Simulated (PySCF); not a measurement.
C4H5BO2, SMILES O1B(C=C)OC=C1. Atoms are numbered in the order given.

```xyz
12

C     -0.3661     2.6817     0.0000
C      0.5856     1.7390     0.0000
B      0.2423     0.2260     0.0000
O     -1.0417    -0.2996     0.0000
C     -0.8831    -1.6649     0.0000
C      0.4229    -1.9667     0.0000
O      1.1641    -0.8084     0.0000
H     -1.4288     2.4125     0.0000
H     -0.1307     3.7523     0.0000
H      1.6387     2.0452     0.0000
H     -1.7733    -2.2911     0.0000
H      0.9484    -2.9198     0.0000
```
Charge 0, spin multiplicity 1.

Geometry: ωB97X-D3(BJ)/def2-SVP. This is a generated structure with no PubChem entry under its InChIKey; it may be hypothetical. The values are those of a single conformer.

Computed with PBE0/pcSseg-1 in PySCF.

GIAO shieldings, no solvent; atoms listed in one row are averaged. δ = σ(ref) − σ: ¹³C against TMS (σ = 186.3 ppm); ¹¹B against BF3 (σ = 88.8 ppm); ¹⁷O against H2O (σ = 334.2 ppm); ¹H against TMS (σ = 31.56 ppm), references at their B3LYP-D3(BJ)/def2-TZVP geometries, non-relativistic.

Computed chemical shifts:
| nucleus | atoms | count | δ (ppm) |
|---|---|---|---|
| ¹³C | C1 | 1 | 150.1 |
| ¹³C | C5, C6 | 2 | 142.3 |
| ¹³C | C2 | 1 | 135.4 |
| ¹¹B | B3 | 1 | 16.8 |
| ¹⁷O | O7 | 1 | 225.5 |
| ¹⁷O | O4 | 1 | 218.4 |
| ¹H | H11, H12 | 2 | 7.39 |
| ¹H | H8 | 1 | 7.15 |
| ¹H | H9 | 1 | 6.77 |
| ¹H | H10 | 1 | 6.69 |
